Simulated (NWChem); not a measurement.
System meant: MgH₂Se; SMILES [SeH][MgH]

Here is an NWChem input.

```
start job
memory heap 200 mb stack 900 mb global 1100 mb
geometry units angstroms noautoz
  Mg     0.125659    -1.618347    -0.001842
  H      0.177771    -3.319836    -0.004396
  Se     0.085723     0.837311     0.001456
  H     -1.401190     0.775620    -0.001743
end
basis spherical
  * library def2-svp
end
dft
  odft
  mult 2
  xc b3lyp
  iterations 150
  mulliken
end
task dft energy
```

End of the output:

```
 Summary of "ao basis" -> "" (spherical)
 ------------------------------------------------------------------------------
       Tag                 Description            Shells   Functions and Types
 ---------------- ------------------------------  ------  ---------------------
 *                          def2-svp                  on all atoms

                                 NWChem DFT Module
                                 -----------------

 Summary of "ao basis" -> "ao basis" (spherical)
 ------------------------------------------------------------------------------
       Tag                 Description            Shells   Functions and Types
 ---------------- ------------------------------  ------  ---------------------
 Mg                         def2-svp                 8       18   4s3p1d
 H                          def2-svp                 3        5   2s1p
 Se                         def2-svp                12       32   5s4p3d

 Summary of "ao basis" -> "ao basis" (spherical)
 ------------------------------------------------------------------------------
       Tag                 Description            Shells   Functions and Types
 ---------------- ------------------------------  ------  ---------------------
 Mg                         def2-svp                 8       18   4s3p1d
 H                          def2-svp                 3        5   2s1p
 Se                         def2-svp                12       32   5s4p3d

      Symmetry analysis of basis
      --------------------------

        a'         43
        a"         17

  number of electrons :                   48
  multiplicity        :                    2
 ------------------------------------------------------------------------
  no. of electrons and multiplicity not compatible                  48
 ------------------------------------------------------------------------
 ------------------------------------------------------------------------
  current input line :
    19: task dft energy
 ------------------------------------------------------------------------
 ------------------------------------------------------------------------
 There is an error in the input file
 ------------------------------------------------------------------------
 For more information see the NWChem manual at https://nwchemgit.github.io

0: no. of electrons and multiplicity not compatible:Received an Error in Communication
```

**Question.** Can this run be used? If not, why, and what is the fix?

**Answer.** The input was rejected before any calculation. Cause: the multiplicity doesn't fit the number of electrons (an even count wants an odd multiplicity, and the reverse). This input runs:
```
start job
memory heap 200 mb stack 900 mb global 1100 mb
geometry units angstroms noautoz
  Mg     0.125659    -1.618347    -0.001842
  H      0.177771    -3.319836    -0.004396
  Se     0.085723     0.837311     0.001456
  H     -1.401190     0.775620    -0.001743
end
basis spherical
  * library def2-svp
end
dft
  xc b3lyp
  iterations 150
  mulliken
end
task dft energy
```
It converges to -2602.55322 Ha (B3LYP/def2-SVP).
